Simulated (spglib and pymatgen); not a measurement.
```
Gd(SiAu)2
1.0
   -2.13526     2.13526     5.08835
    2.13526    -2.13526     5.08835
    2.13526     2.13526    -5.08835
Gd Si Au
1 2 2
Direct
  0.00000   0.00000   0.00000
  0.61294   0.61294   0.00000
  0.38706   0.38706   0.00000
  0.75000   0.25000   0.50000
  0.25000   0.75000   0.50000
```

Q: Compute the reciprocal basis b1, b2, b3 (a_i·b_j = 2π δ_ij).

A: rows in 1/Å:
```
0.0000  1.4713  0.6174
1.4713  0.0000  0.6174
1.4713  1.4713  0.0000
```

Zone volume 2.673 Å⁻³.

Q: How many irreducible k-points remain of a Γ-centred 14×14×14 mesh, with time reversal?

A: 244 of 2744.

Coordinates from mp-22615 of the Materials Project (computed, not measured). Worked out with spglib and pymatgen to 0.01 Å.
